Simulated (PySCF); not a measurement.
Gas-phase reaction: 5 SiI2 + 4 HF → 2 SiHI3 + SiI4 + 2 SiHF2

Method: PySCF energies plus ideal-gas RRHO corrections (1 bar). † marks an energy on the PBE0/def2-TZVP geometry and frequencies; other levels use their own. Open shells (unrestricted): SiHF2 (multiplicity 2); the rest are closed-shell singlets. B3LYP is the form with VWN-RPA correlation. I: scalar-relativistic def2 core potential, no spin-orbit coupling. SiHF2: computed as isolated molecules; such fragments, hydroxides, amides, oligomers or adducts are transient or little studied in the gas. The harmonic model lacks anharmonicity and excited electronic states, which grow with temperature; levels with a mode under 35 cm⁻¹ are left out. Soft modes under 120 cm⁻¹ make the harmonic entropy rough for SiI2, SiHI3, SiI4.

ΔH° and ΔS° at 298 K: B3LYP/def2-TZVP† -773 kJ, -592 J/K; HF/def2-TZVP† -974 kJ, -592 J/K; PBE/def2-SVP -760 kJ, -589 J/K; PBE/def2-TZVP† -758 kJ, -592 J/K.

Problem. With the heat capacities included, give log10 K (1 bar) at 500, 800, 1200, 1400, 2000 K from B3LYP/def2-TZVP†, HF/def2-TZVP†, PBE/def2-SVP, PBE/def2-TZVP†.

Solution. 
```
T (K)  B3LYP/def2-TZVP†  HF/def2-TZVP†  PBE/def2-SVP  PBE/def2-TZVP†
-----  ----------------  -------------  ------------  --------------
500                49.7           70.8          48.6            48.2
800                19.6           32.8          19.0            18.6
1200                3.2           12.0           2.9             2.5
1400               -1.4            6.1          -1.6            -2.0
2000               -9.4           -4.2          -9.5            -9.8
```
